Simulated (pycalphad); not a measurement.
# Effect of Y content in Cu-Y

Source of the numbers: pycalphad with the COST 507 light-alloy database (1999); pressure 1 atm. The database dates from 1999; later assessments differ in places, in temperatures and in the compounds included. Amounts are mole fractions of atoms.

| alloy | liquidus (K) | first solid | solidus (K) | phases at 750 K |
|---|---|---|---|---|
| Cu-9.68Y (at.%) | 1156 | CU6Y | 1153 | CU6Y 0.70, fcc 0.30 |
| Cu-19.35Y (at.%) | 1243 | CU4Y | 1184 | CU4Y 0.87, CU6Y 0.13 |
| Cu-29.03Y (at.%) | … | … | … | … |
| Cu-38.7Y (at.%) | 1124 | CU2Y_R | 1113 | CU2Y_R 0.68, CUY 0.32 |
| Cu-77.4Y (at.%) | 1517 | hcp | 1070 | hcp 0.55, CUY 0.45 |

Problem. Some entries are withheld; supply them.

Solution. 
- Cu-29.03Y (at.%), liquidus (K): 1163
- Cu-29.03Y (at.%), first solid: CU7Y2
- Cu-29.03Y (at.%), solidus (K): 1149
- Cu-29.03Y (at.%), phases at 750 K: CU2Y_R 0.61, CU7Y2 0.39

Database names, with the compositions (at.%) that they take in these runs: CU6Y: Cu 84-87 Y 13-16; CU4Y: Cu 80 Y 20; CU7Y2: Cu 78 Y 22; CU2Y_R: Cu 67 Y 33; CUY: Cu 50 Y 50.
